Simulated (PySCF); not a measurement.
dichlorodifluoromethane cation (CCl2F2), SMILES FC(F)(Cl)Cl (connectivity only; charge and spin as stated), charge +1, multiplicity 2. Atoms are numbered in the order given.

```xyz
5

F      0.0000     1.0731     1.2319
C      0.0000     0.0000     0.5274
F      0.0000    -1.0731     1.2319
Cl    -1.3163     0.0000    -0.7453
Cl     1.3163     0.0000    -0.7453
```
Charge +1, spin multiplicity 2.

Coordinates come from a B3LYP-D3(BJ)/def2-SVP optimisation. The spin state was assumed, not searched.

Method: ωB97X/def2-TZVP (PySCF).

ESP charges are fitted to the potential on shells at 1.4 to 2.0 van der Waals radii. Atomic charges (e):

```json
[
 {"atom": "F1", "ESP fit": "0.16", "Mulliken": "___", "meta-Löwdin": "-0.14", "Mulliken spin": "0.00"},
 {"atom": "C2", "ESP fit": "-0.17", "Mulliken": "___", "meta-Löwdin": "0.63", "Mulliken spin": "-0.03"},
 {"atom": "F3", "ESP fit": "0.16", "Mulliken": "___", "meta-Löwdin": "-0.14", "Mulliken spin": "0.00"},
 {"atom": "Cl4", "ESP fit": "0.43", "Mulliken": "___", "meta-Löwdin": "0.33", "Mulliken spin": "0.52"},
 {"atom": "Cl5", "ESP fit": "0.43", "Mulliken": "___", "meta-Löwdin": "0.33", "Mulliken spin": "0.52"}
]
```

Some entries are withheld; supply them. (The exact figures need the calculation; the answer reports its results.)


- F1, Mulliken: -0.02
- C2, Mulliken: 0.36
- F3, Mulliken: -0.02
- Cl4, Mulliken: 0.34
- Cl5, Mulliken: 0.34

Give the Mayer and Wiberg (Löwdin basis) orders of the bonds. (The exact figures need the calculation; the answer reports its results.)


| bond | Mayer | Wiberg |
|---|---|---|
| F1–C2 | 1.28 | 2.01 |
| C2–F3 | 1.28 | 2.01 |
| C2–Cl4 | 1.00 | 1.49 |
| C2–Cl5 | 1.00 | 1.49 |
